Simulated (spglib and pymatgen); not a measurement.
**Dy5Mg5Al12(Fe2Si3)2 structure problem**

A powder of Dy5Mg5Al12(Fe2Si3)2 is tetragonal.

Simulated powder pattern, Cu Kα, λ = 1.54184 Å (kinematic, ideal powder, no thermal factors, no anomalous dispersion; the 18 strongest lines at most, above 1 %, up to 2θ = 90°):

```json
[
 {"2θ (°)": "16.68", "I/Imax (%)": "39"},
 {"2θ (°)": "21.15", "I/Imax (%)": "47"},
 {"2θ (°)": "22.26", "I/Imax (%)": "34"},
 {"2θ (°)": "27.05", "I/Imax (%)": "26"},
 {"2θ (°)": "27.95", "I/Imax (%)": "37"},
 {"2θ (°)": "30.08", "I/Imax (%)": "46"},
 {"2θ (°)": "30.89", "I/Imax (%)": "30"},
 {"2θ (°)": "35.31", "I/Imax (%)": "87"},
 {"2θ (°)": "37.74", "I/Imax (%)": "100"},
 {"2θ (°)": "43.06", "I/Imax (%)": "32"},
 {"2θ (°)": "45.43", "I/Imax (%)": "27"},
 {"2θ (°)": "49.00", "I/Imax (%)": "14"},
 {"2θ (°)": "52.12", "I/Imax (%)": "12"},
 {"2θ (°)": "55.45", "I/Imax (%)": "16"},
 {"2θ (°)": "56.86", "I/Imax (%)": "15"},
 {"2θ (°)": "61.36", "I/Imax (%)": "13"},
 {"2θ (°)": "64.38", "I/Imax (%)": "19"},
 {"2θ (°)": "75.40", "I/Imax (%)": "16"}
]
```

Index the lines and give the lattice centring and cell parameters.

Centring P, a = b = 11.883 Å, c = 3.993 Å, α = β = γ = 90.00°. Lines: 16.68° (210), 21.15° (220), 22.26° (001), 27.05° (320), 27.95° (211), 30.08° (400), 30.89° (221), 35.31° (321), 37.74° (401), 43.06° (440), 45.43° (002), 49.00° (441), 52.12° (611), 55.45° (402), 56.86° (631), 61.36° (721), 64.38° (442), 75.40° (841). The structure behind the pattern has space group P4/mmm (No. 123); the lines alone need not fix it.

Coordinates from mp-1200833 of the Materials Project (computed, not measured). Worked out with spglib and pymatgen to 0.01 Å.
